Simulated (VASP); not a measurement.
# Driving VASP from ASE on NbSb2, part 5 of 5

Do ASE scripts that read NbSb2 from different structure formats give one answer, and do several routes find one equilibrium volume? All runs use r2SCAN. Left out of this account: 1 further run (self-consistent run: a reference on another mesh). The start is a cell from a database of measured crystal structures.

VASP 6.6.1; r2SCAN; plane waves and PAW (Nb_sv, Sb).

So far. Step 4 (Full relaxation (r2SCAN, through ASE)): It ends with a largest force of 0.006 eV/Å and a pressure of 0.02 GPa. Step 5 (Equation of state by an ASE loop (r2SCAN)): The fitted volume lies +0.06 % from the relaxed one.

## (8) A single point (r2SCAN, through ASE), changed input

A single point gives energy, forces and stress at these settings. Some settings are moved from the usual, to see what they do.

The input, run.py:

```python
import numpy as np
from ase.calculators.vasp import Vasp
from ase import Atoms
from ase.dft.bandgap import bandgap

atoms = Atoms(['Nb', 'Nb', 'Sb', 'Sb', 'Sb', 'Sb'],
              cell=[[0.0, -3.6319, 0.0], [-5.1195, 1.81595, 0.0], [-0.94418638, 1.81595, -7.21149397]],
              scaled_positions=[[0.157, 0.618, 0.696], [0.843, 0.382, 0.304], [0.858, 0.743, 0.973], [0.142, 0.257, 0.027], [0.404, 0.201, 0.607], [0.596, 0.799, 0.393]],
              pbc=True)

calc = Vasp(
    xc='r2scan',
    pp='PBE',
    prec='Accurate',
    encut=400,
    ediff=1e-06,
    nelm=100,
    ismear=-5,
    sigma=0.02,
    lreal='On',
    algo='Normal',
    lasph=True,
    nbands=29,
    lorbit=11,
    lwave=False,
    lcharg=False,
    kpar=4,
    isif=2,
    pp_version='64',
    setups={'Nb': '_sv', 'Sb': ''},
    kpts=(9, 9, 9),
    gamma=True,
    txt='vasp.out',
)
atoms.calc = calc

print("energy (eV):", round(atoms.get_potential_energy(), 6))
print("Fermi level (eV):", round(calc.get_fermi_level(), 4))
print("forces (eV/A):")
print(np.round(atoms.get_forces(), 4))
print("stress (GPa, Voigt, tension positive):", np.round(atoms.get_stress() * 160.21766, 3))
gap, p1, p2 = bandgap(calc, direct=False)
print("gap on the mesh (eV):", round(gap, 4))
```

The projector-augmented-wave data sets are Nb_sv and Sb (PBE family, release 64).

Command:

```bash
$ export ASE_VASP_COMMAND="mpirun -np 4 vasp_std"
$ python run.py
```

Log:

```text
energy (eV): -153.798867
Fermi level (eV): 9.9913
forces (eV/A):
[[ 0.1143 -0.      0.4282]
 [-0.1143  0.     -0.4282]
 [ 0.6496 -0.      0.4112]
 [-0.6496  0.     -0.4112]
 [ 0.0509  0.     -0.0407]
 [-0.0509  0.      0.0407]]
stress (GPa, Voigt, tension positive): [-3.476 -2.641 -3.69   0.     0.853 -0.   ]
gap on the mesh (eV): 0.0
```

Wall time 4 min (4 MPI ranks of Intel Xeon 6975P-C (Granite Rapids), shared host); peak memory 1.7 GiB; 13 min of CPU time.

The INCAR that ASE wrote:

```
ENCUT = 400.000000
SIGMA = 0.020000
EDIFF = 1.00e-06
ALGO = Normal
METAGGA = R2SCAN
PREC = Accurate
ISIF = 2
ISMEAR = -5
KPAR = 4
LORBIT = 11
NBANDS = 29
NELM = 100
LASPH = .TRUE.
LCHARG = .FALSE.
LWAVE = .FALSE.
LREAL = On
```

ASE turned this into the KPOINTS:

```
KPOINTS created by Atomic Simulation Environment
0
Gamma
9 9 9
0 0 0
```

VASP's own log, vasp.out:

```text
[banner, memory and clock lines left out]
running    4 mpi-ranks, on    1 nodes
 distrk:  each k-point on    1 cores,    4 groups
 distr:  one band on    1 cores,    1 groups

 POSCAR found type information on POSCAR NbSb
 POSCAR found :  2 types and       6 ions
|                                                                             |
|               ----> ADVICE to this user running VASP <----                  |
|                                                                             |
|     You have a (more or less) 'small supercell' and for smaller cells       |
|     it is recommended to use the reciprocal-space projection scheme!        |
|     The real-space optimization is not efficient for small cells and it     |
|     is also less accurate ...                                               |
|     Therefore, set LREAL=.FALSE. in the INCAR file.                         |
|                                                                             |

 [... a notice as in an earlier step ...]

 LDA part: xc-table for (None), standard interpolation
 POSCAR, INCAR and KPOINTS ok, starting setup
 FFT: planning ... GRIDC
 FFT: planning ... GRID_SOFT
 FFT: planning ... GRID
 WAVECAR not read
 entering main loop
       N       E                     dE             d eps       ncg     rms          rms(c)
DAV:   1     0.254518409271E+03    0.25452E+03   -0.19012E+04 12426   0.122E+03
DAV:   2    -0.128755246754E+03   -0.38327E+03   -0.37250E+03 14745   0.396E+02
DAV:   3    -0.164272959335E+03   -0.35518E+02   -0.34595E+02 19557   0.103E+02
DAV:   4    -0.168183237084E+03   -0.39103E+01   -0.38751E+01 19522   0.290E+01
DAV:   5    -0.168370536689E+03   -0.18730E+00   -0.18712E+00 18678   0.602E+00    0.241E+01
DAV:   6    -0.153669746741E+03    0.14701E+02   -0.75592E+00 19316   0.229E+01    0.615E+00
DAV:   7    -0.153769525471E+03   -0.99779E-01   -0.74364E-01 17988   0.498E+00    0.283E+00
DAV:   8    -0.153798857779E+03   -0.29332E-01   -0.22013E-01 16394   0.217E+00    0.120E+00
DAV:   9    -0.153799008958E+03   -0.15118E-03   -0.41884E-02 16074   0.148E+00    0.518E-01
DAV:  10    -0.153798269000E+03    0.73996E-03   -0.10215E-02 19891   0.427E-01    0.256E-01
DAV:  11    -0.153798854667E+03   -0.58567E-03   -0.98791E-04 14760   0.220E-01    0.704E-02
DAV:  12    -0.153798865839E+03   -0.11172E-04   -0.17131E-04 21202   0.701E-02    0.125E-02
DAV:  13    -0.153798867704E+03   -0.18656E-05   -0.26644E-05 16424   0.302E-02    0.656E-03
DAV:  14    -0.153798866583E+03    0.11216E-05   -0.16212E-06  9588   0.944E-03    0.271E-03
DAV:  15    -0.153798866735E+03   -0.15218E-06   -0.14385E-06 10002   0.697E-03
   1 F= -.15379887E+03 E0= -.15379887E+03  d E =0.000000E+00
|                                                                             |
|           W    W    AA    RRRRR   N    N  II  N    N   GGGG   !!!           |
|           W    W   A  A   R    R  NN   N  II  NN   N  G    G  !!!           |
|           W    W  A    A  R    R  N N  N  II  N N  N  G       !!!           |
|           W WW W  AAAAAA  RRRRR   N  N N  II  N  N N  G  GGG   !            |
|           WW  WW  A    A  R   R   N   NN  II  N   NN  G    G                |
|           W    W  A    A  R    R  N    N  II  N    N   GGGG   !!!           |
|                                                                             |
|     Tetrahedron method does not include variations of the Fermi             |
|     occupations, so forces and stress will be inaccurate. We suggest        |
|     using a different smearing scheme ISMEAR = 1 or 2 for metals in         |
|     relaxations.                                                            |
|                                                                             |
```

Parts of OUTCAR (step 8):

```text
   NELECT =      46.0000    total number of electrons

 E-fermi :   9.9913

 k-point     1 :       0.0000    0.0000    0.0000
  band No.  band energies     occupation
    ...
     19       8.3552      2.00000
     20       8.4727      2.00000
     21       9.0059      2.00000
     22       9.2324      2.00000
     23       9.6271      2.00000
     24      10.5359      0.00000
     25      11.5011      0.00000
     26      12.3337      0.00000
     27      12.4660      0.00000
     28      12.9972      0.00000
    ...

  Total        2.9091629      2.2100925      3.0885684      0.0000000     -0.0000000     -0.7140122
  in kB       34.7609747     26.4079296     36.9046536      0.0000000     -0.0000000     -8.5315814
  external PRESSURE =      32.6911860 kB  Pullay stress =       0.0000000 kB

 POSITION                                       TOTAL-FORCE (eV/Angst)
 -----------------------------------------------------------------------------------
     -3.82100      1.81595     -5.01920         0.114270     -0.000000      0.428188
     -2.24268     -1.81595     -2.19229        -0.114270      0.000000     -0.428188
     -4.72248      0.00000     -7.01678         0.649562     -0.000000      0.411161
     -1.34120     -0.00000     -0.19471        -0.649562      0.000000     -0.411161
     -1.60214     -0.00000     -4.37738         0.050942      0.000000     -0.040726
     -4.46155     -0.00000     -2.83412        -0.050942      0.000000      0.040726
 -----------------------------------------------------------------------------------
    total drift:                                0.000000      0.000000      0.000000

  FREE ENERGIE OF THE ION-ELECTRON SYSTEM (eV)
  ---------------------------------------------------
  free  energy   TOTEN  =      -153.7988667350 eV

  energy  without entropy=     -153.7988667350  energy(sigma->0) =     -153.79886673

[... 7 parts as in an earlier step ...]

[... 10 further parts left out ...]
```

The run converged; its settings lie outside those of the reference runs, so its numbers are set aside.

Settings moved from the usual: ISMEAR = -5, SIGMA = 0.02 and LREAL = On.

With tetrahedra SIGMA is not used.

## (9) Results

```yaml
energy_ase_structure_read_from_a_poscar: -25.71501 eV/atom
energy_ase_structure_read_from_a_cif_with_its_space_group: -25.71647 eV/atom
volume_from_vasp_s_own_relaxation: 22.86 Å³/atom
volume_from_the_fit_of_the_ase_volume_loop: 22.88 Å³/atom
volume_from_bfgs_in_ase: 22.88 Å³/atom
```

With the structure read from a CIF with its space group, ASE's run differs from the first script by -1.5 meV an atom, on the larger cell and its own mesh. The routes to the equilibrium volume agree within 0.06 %. VASP's relaxation keeps the plane waves of its start, while ASE starts VASP afresh at each cell, and a loop at fixed shape can't relax anything but the volume.

[Lines on the potential files, build, host, timing and source positions are cut from VASP's logs without a mark.]

[Logs are printed without paths, hosts, clocks, repeated set-up lines and the standing remarks that a program may print on its own settings, such as how far it seeks lower states.]

[Hosts, paths, dates, database ids (printed as entryN), source tags and the programs' standing remarks are cut or masked in the printed files.]

[A measured line is paired with the nearest computed mode of its activity, which favours agreement.]

[In band tables of VASP the shares of atoms and orbitals are scaled to a sum of 1 inside the atoms' spheres.]
